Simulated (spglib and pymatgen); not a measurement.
Simulated powder pattern, Cu Kα1, λ = 1.54056 Å (kinematic, ideal powder, no thermal factors, no anomalous dispersion; the 14 strongest lines at most, above 1 %, up to 2θ = 90°):

| 2θ (°) | I/Imax (%) |
|---|---|
| 23.94 | 1.1 |
| 27.72 | 100 |
| 39.60 | 38 |
| 39.60 | 38 |
| 49.02 | 21 |
| 49.03 | 6.9 |
| 57.25 | 13 |
| 64.76 | 18 |
| 64.77 | 18 |
| 71.85 | 19 |
| 71.86 | 6.5 |
| 85.29 | 4.2 |
| 85.30 | 4.2 |

### Question
Pick the candidate that matches the pattern.
(A) PrNdSb2, R-3m, hexagonal axes (No. 166), a = b = 4.5482 Å, c = 22.2765 Å, α = β = 90.00°, γ = 120.00°
(B) NdSbO4, P2₁/c (No. 14), a = 7.6747 Å, b = 5.5152 Å, c = 7.6632 Å, α = γ = 90.00°, β = 100.32°
(C) Nd3SbO7, Cmcm (No. 63), a = 7.6553 Å, b = 10.8807 Å, c = 7.7028 Å, α = β = γ = 90.00°
(D) Li2PrSb2, P4/nmm, origin choice 1 (No. 129), a = b = 4.6170 Å, c = 11.1061 Å, α = β = γ = 90.00°

### Answer
A, PrNdSb2, R-3m, hexagonal axes (No. 166), a = b = 4.5482 Å, c = 22.2765 Å, α = β = 90.00°, γ = 120.00°

Other candidates: NdSbO4, DFT-relaxed, Materials Project mp-13195; Li2PrSb2, DFT-relaxed, Materials Project mp-22446; Nd3SbO7, DFT-relaxed, Materials Project mp-769366.

Structure: Materials Project mp-1219713, relaxed with DFT. Worked out with spglib and pymatgen to 0.01 Å.
